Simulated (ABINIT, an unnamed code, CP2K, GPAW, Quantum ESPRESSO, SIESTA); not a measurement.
# Code comparison for CdPd (P1, 2 atoms in the cell)

Self-consistent single point, at a second geometry (lattice scaled by 0.98). First geometry:

```
CELL_PARAMETERS angstrom
      3.03726     0.00000     0.00000
      0.00000     3.03726     0.00000
      0.00000     0.00000     3.69349
ATOMIC_POSITIONS crystal
  Cd 0.98910 0.00840 0.99958
  Pd 0.51090 0.49160 0.50042
```

Shared settings, as the unnamed code writes them: kpoints.mp_grid.grid = 9 9 8; scf.occupations.method = fermi_dirac; scf.occupations.width = 0.0073 Ry. Potentials and cutoffs stand in the table.

| code | model | ΔF from the first geometry (meV/atom) | pressure (GPa) | largest force (eV/Å) | cutoff |
|---|---|---|---|---|---|
| CP2K | LDA (Pade form), GPW, DZVP-MOLOPT-SR-GTH basis, GTH-PADE potentials (GTH_POTENTIALS) | -20.3 | 1.46 | 0.438 | grid 500 Ry |
| ABINIT | LDA (PW92), PAW (JTH v2.0 LDA PAW) | -30.3 | -1.00 | 0.386 | 24 Ha |
| unnamed code | LDA (PW92), PAW files made with PBE | -30.7 | -0.78 | 0.392 | default |
| Quantum ESPRESSO | LDA (PZ), GBRV 1.5 ultrasoft (LDA) pseudopotentials | -26.2 | -0.29 | 0.406 | 40 Ry |
| SIESTA | LDA PW92, numerical atomic orbitals DZP, PseudoDojo LDA standard norm-conserving potentials (rewritten from UPF to PSML) | -42.8 | -2.87 | 0.424 | grid 350 Ry |
| GPAW | LDA (Perdew-Wang 92), GPAW PAW datasets LDA (gpaw-data 1.0.1) | -31.6 | -1.07 | 0.386 | 550 eV |

On the unnamed code's run: spin polarisation is off.

The spread over the programs that give each value: ΔF from the first geometry within 22.5 meV/atom; pressure within 4.33 GPa; largest force within 0.052 eV/Å.

CP2K and SIESTA use small atom-centred bases, whose incompleteness enters pressures, forces and empty levels differently from a plane-wave cutoff. The unnamed code's pressure is given at a fixed set of plane waves, as the other plane-wave codes print theirs. The same LDA comes in different parametrisations, which differ slightly. In the pressure, CP2K (by 2.35) and SIESTA (by 1.98) lie more than 1 GPa from the median of the plane-wave programs.

The starting cell comes from a database of computed structures (which also holds hypothetical and non-ambient phases and stackings), without a prior relaxation at this level. Its atoms were displaced at random from the sites of space group no. 123. For this run, on top of that: lattice scaled by 0.98.

Left out of this page: Elk (not drawn, or without a comparable value).

Keys are those of the unnamed code.
